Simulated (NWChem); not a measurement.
Molecule: C2H2BrCl; SMILES C=C(Cl)Br

Program: NWChem. Coordinates come from a PBE0/def2-SVP optimisation. Level: PBE0/def2-SVP with SMD (1 M gas to 1 M solution), gas-phase geometry.

For solvent water:

```yaml
solvation free energy (kcal/mol): 0.2
cavity-dispersion-structure term (kcal/mol): 2.0
dipole in solution (D): 1.76
```

Question: How do the values read with solvent ethyl acetate instead?

Answer: 
| Item | Value |
|---|---|
| solvation free energy (kcal/mol) | -3.4 |
| cavity-dispersion-structure term (kcal/mol) | -1.9 |
| dipole in solution (D) | 1.65 |
